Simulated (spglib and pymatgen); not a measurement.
Cd2SeS: a form to analyse

The cell below is in an arbitrary setting: basis, origin, orientation and order of atoms are not standard.

```
CELL_PARAMETERS angstrom
      6.44647    -3.72187     0.00000
      2.14882     3.72187    -7.00787
     -4.29765     0.00000     7.00787
ATOMIC_POSITIONS crystal
  Cd 0.73962 0.54530 0.19179
  Cd 0.88688 0.02589 0.15297
  S  0.51903 0.65804 0.41727
  Se 0.35573 0.16141 0.42401
```

Q: Find the space group, the conventional cell and the occupied Wyckoff positions.

A: Trigonal, point group 3m, Pearson symbol hP4; the primitive cell holds 4 atoms. Sites, in one of the equivalent choices of origin:

Space group P3m1 (No. 156); a = b = 4.2976 Å, c = 7.0079 Å, α = β = 90.00°, γ = 120.00°

```tsv
atom	site	symmetry	x	y	z
Cd	1a	3m.	0.0000	0.0000	0.4902
Cd	1b	3m.	0.3333	0.6667	0.0096
Se	1b	3m.	0.3333	0.6667	0.6258
S	1a	3m.	0.0000	0.0000	0.1224
```

Coordinates from mp-1226934 of the Materials Project (computed, not measured). Worked out with spglib and pymatgen to 0.01 Å.
